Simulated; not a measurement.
Unnamed-code run on TeO2 (R-3m, 3 atoms in the cell): self-consistent single point.

Method: PBE, harder PAW files (source: dft) (plane waves; the unnamed code).

```
TeO2
1.0
    1.59830     0.92278     4.84561
   -1.59830     0.92278     4.84561
    0.00000    -1.84556     4.84561
Te O
1 2
Direct
  0.00000   0.00000   0.00000
  0.25200   0.25200   0.25200
  0.74800   0.74800   0.74800
```

Reference input (self-consistent single point, DFT, PBE, plane waves, harder PAW files (source: dft)): basis.ecutwfc = 930 eV; kpoints.mp_grid.grid = 12 12 12; hamiltonian.xc = pbe; hamiltonian.pseudopotentials = {kind: paw, source: dft}; scf.occupations.method = cold; scf.occupations.width = 0.05 eV. This run's input differs from it in these lines:

Input for the unnamed code:
```diff
@@ -10,3 +10,3 @@
 basis:
-  ecutwfc: 930.0 eV
+  ecutwfc: 465.0 eV
 kpoints:
```

Output (repeated stretches shortened):

```
SCF iter   1: F=—  HF=-8111.282837 eV  |F-HF|=—  |Δ(HF+E_count)|=         —  Δρ=5.56e-2  dr2=7.26e-1  ethr=3.10e-3  ⟨swp⟩=6.9  Hψ=18975  notcnv=0
all-band conjugate gradients solve this SCF's bands
preconditioner: auto → Kerker (q_TF=auto, 2.541 Å⁻¹)
SCF iter   2: F=—  HF=-8111.201704 eV  |F-HF|=—  |Δ(HF+E_count)|=   1.09e-1  S|Δr|=   5.36e-2  Δρ=3.31e-2  dr2=2.74e-1  ethr=2.59e-3  ⟨swp⟩=1.1  Hψ=4933  notcnv=0
   [... lines left out ...]
SCF iter   5: F=—  HF=-8111.150696 eV  |F-HF|=—  |Δ(HF+E_count)|=   1.18e-4  S|Δr|=    0.00e0  Δρ=2.56e-4  dr2=2.20e-5  ethr=1.64e-6  ⟨swp⟩=2.0  Hψ=6034  notcnv=0
SCF iter   6: F=—  HF=-8111.150686 eV  |F-HF|=—  |Δ(HF+E_count)|=   1.02e-5  S|Δr|=    0.00e0  Δρ=3.45e-5  dr2=2.12e-7  ethr=7.87e-8  ⟨swp⟩=2.6  Hψ=5364  notcnv=0
SCF iter   7: F=-8111.150686 eV  HF=-8111.150686 eV  |F-HF|=3.58e-9  |Δ(HF+E_count)|=   3.70e-8  S|Δr|=    0.00e0  Δρ=5.54e-6  dr2=9.15e-9  ethr=3.57e-10  ⟨swp⟩=7.3  Hψ=19205  notcnv=0
SCF 1 converged in 7 iterations: F = -8111.150686 eV  dr2 = 9.15e-9
Stability not checked (fill_not_monotonic)
Free energy (F): -8111.150686 eV
Internal energy: -8111.150925 eV  (E = F + TS)
E sigma→0 (E₀):  -8111.150766 eV
Entropy (-TS):   0.000240 eV (0.080 meV/atom)
Fermi energy:    10.393602 eV
--- Forces (eV/Å), atoms counted from 1 ---
  atom   1  Te     0.00000000    -0.00000000     0.00000000
  atom   2  O     -0.00000000     0.00000001    -0.19909468
  atom   3  O      0.00000000    -0.00000001     0.19909468
--- Stress (GPa, compression-positive) ---
       25.097693       0.000000       0.000000
        0.000000      25.097693       0.000001
        0.000000       0.000001       3.725323
  P = ⅓ Tr σ = 17.9736 GPa (179.736 kbar)
  The stress holds the Pulay correction. Without it, at fixed plane waves, as pw.x and ABINIT print it: P = -25.4429 GPa
```

The run converged in 7 iterations. Against the reference run the free energy rises by 762 meV/atom, the pressure goes from 17.69 to 17.97 GPa and the largest force goes from 0.088 to 0.199 eV/Å.

The starting cell was generated: these elements placed on a structure prototype, without a prior relaxation; it need not be a known phase or ordering of this composition. Its lattice was rescaled by a random factor within 2.5 % of one. The unnamed code's pressure includes its estimate of the finite-basis (Pulay) stress. Without the estimate this run gives -25.44 GPa. The cutoff lies below the one recommended for these files. The run gives no clean gap (levels at the Fermi energy touch, overlap or are partly filled at this smearing), which alone does not show that the compound is a metal.
